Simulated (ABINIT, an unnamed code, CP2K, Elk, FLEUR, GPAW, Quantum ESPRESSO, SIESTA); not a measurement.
YN (P1, 2 atoms in the cell) computed with different codes at matched settings

Self-consistent single point.

```xyz
2
Lattice="0.0000 2.4400 2.4400 2.4400 0.0000 2.4400 2.4400 2.4400 0.0000" Properties=species:S:1:pos:R:3 pbc="T T T"
Y      0.0316    -0.0163    -0.0369
N      2.4084     2.4563     2.4769
```

All programs got the same cell, k-point mesh and kind of occupations (in the unnamed code's words: kpoints.mp_grid.grid = 7 7 7; scf.occupations.method = fermi_dirac; scf.occupations.width = 0.05 eV); potentials, basis and cutoffs are each program's usual ones.

| code | model | pressure (GPa) | largest force (eV/Å) | gap on the mesh (eV) | k-points | cutoff |
|---|---|---|---|---|---|---|
| CP2K | PBE, GPW, DZVP-MOLOPT-SR-GTH basis, GTH-PBE potentials (GTH_POTENTIALS) | 3.56 | 0.189 | 0.517 | 172 | grid 500 Ry |
| Quantum ESPRESSO | PBE, SSSP 1.1.2 efficiency (PBE) pseudopotentials | 2.73 | 0.181 | 0.542 | 172 | 45 Ry |
| GPAW | PBE, GPAW PAW datasets PBE (gpaw-data 1.0.1) | – | 0.177 | 0.555 | 172 | 900 eV |
| Elk | PBE, all-electron FP-LAPW, Elk's shipped species files, default APW+lo basis | – | – | 0.539 | 343 | default |
| unnamed code | PBE, default PAW files | 2.70 | 0.184 | 0.540 | 172 | default |
| FLEUR | PBE, all-electron FLAPW (FLEUR), scalar-relativistic valence | – | – | 0.516 | 172 | Kmax 4 1/bohr |
| SIESTA | GGA PBE, numerical atomic orbitals DZP, PseudoDojo PBE standard norm-conserving potentials (rewritten from UPF to PSML) | 2.52 | 0.248 | 0.453 | 172 | grid 300 Ry |
| ABINIT | PBE, norm-conserving pseudopotentials (PseudoDojo nc-sr-05 PBE standard) | 2.96 | 0.185 | 0.541 | 172 | 84 Ry |

A dash marks a value that a program does not give, or that is left out as unsure.

Gaps are read on the mesh. Another mesh or the band path gives a smaller gap, so these values are not converged in the mesh.

The spread over the programs that give each value: pressure within 1.04 GPa; largest force within 0.071 eV/Å; gap on the mesh within 0.102 eV.

The starting cell has typed, rounded lattice constants, without a prior relaxation at this level. Its atoms were displaced at random from the sites of space group no. 225. On the unnamed code's run: Another mesh or the band path of this cell gives a smaller gap, so this value is not converged in the mesh.

Question: Why do the programs differ, and what cannot be compared?

Answer: Differences of this kind can come from the potentials, where these differ, and from what each basis and cutoff leave unconverged. The zero of total energies and Fermi levels follows the potentials and each program's conventions, so they are not compared here. CP2K and SIESTA use small atom-centred bases, whose incompleteness enters pressures, forces and empty levels differently from a plane-wave cutoff. Elk and FLEUR treat all electrons, but the usual bases taken here (sphere radii, linearisation, local orbitals, empty states) were not tested for convergence, so the values are no reference for the others. The unnamed code's pressure is given at a fixed set of plane waves, as the other plane-wave codes print theirs; with its correction for the finite basis it is 2.99 GPa (the shift of 0.29 GPa shows how far the cutoff is from converged). The pressure of GPAW is left out: its cutoff lies under the one at which its stress was checked. The programs reduce the same mesh by symmetry to different extents, which changes the work and not the result.

The unnamed code is a first-principles code.

Keys are those of the unnamed code.
